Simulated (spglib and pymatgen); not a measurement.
Simulated powder pattern, Cu Kα, λ = 1.54184 Å (kinematic, ideal powder, no thermal factors, no anomalous dispersion; the 14 strongest lines at most, above 1 %, up to 2θ = 90°):

```json
[
 {"2θ (°)": "23.56", "I/Imax (%)": "12"},
 {"2θ (°)": "28.81", "I/Imax (%)": "100"},
 {"2θ (°)": "29.02", "I/Imax (%)": "72"},
 {"2θ (°)": "29.80", "I/Imax (%)": "32"},
 {"2θ (°)": "30.69", "I/Imax (%)": "14"},
 {"2θ (°)": "33.04", "I/Imax (%)": "27"},
 {"2θ (°)": "36.58", "I/Imax (%)": "14"},
 {"2θ (°)": "45.72", "I/Imax (%)": "16"},
 {"2θ (°)": "48.17", "I/Imax (%)": "16"},
 {"2θ (°)": "50.11", "I/Imax (%)": "23"},
 {"2θ (°)": "51.24", "I/Imax (%)": "11"},
 {"2θ (°)": "55.28", "I/Imax (%)": "15"},
 {"2θ (°)": "56.45", "I/Imax (%)": "14"},
 {"2θ (°)": "58.89", "I/Imax (%)": "12"}
]
```

**Question.** Pick the candidate that matches the pattern.
(A) EuSbO4, P2₁/c (No. 14), a = 7.6618 Å, b = 5.4219 Å, c = 7.5809 Å, α = γ = 90.00°, β = 99.72°
(B) Re2SbO6, C2/c (No. 15), a = 16.0883 Å, b = 4.9589 Å, c = 5.5048 Å, α = γ = 90.00°, β = 91.70°
(C) Mg(SbO3)2, P4₂/mnm (No. 136), a = b = 4.6624 Å, c = 9.2637 Å, α = β = γ = 90.00°
(D) Eu(SbS2)2, Pnma (No. 62), a = 11.4766 Å, b = 4.0021 Å, c = 14.3309 Å, α = β = γ = 90.00°

**Answer.** A, EuSbO4, P2₁/c (No. 14), a = 7.6618 Å, b = 5.4219 Å, c = 7.5809 Å, α = γ = 90.00°, β = 99.72°

Other candidates: Eu(SbS2)2, DFT-relaxed, Materials Project mp-1194437; Mg(SbO3)2, DFT-relaxed, Materials Project mp-3653; Re2SbO6, DFT-relaxed, Materials Project mp-15910.

Structure: Materials Project mp-510637, relaxed with DFT. Analysis: spglib and pymatgen, 0.01 Å.
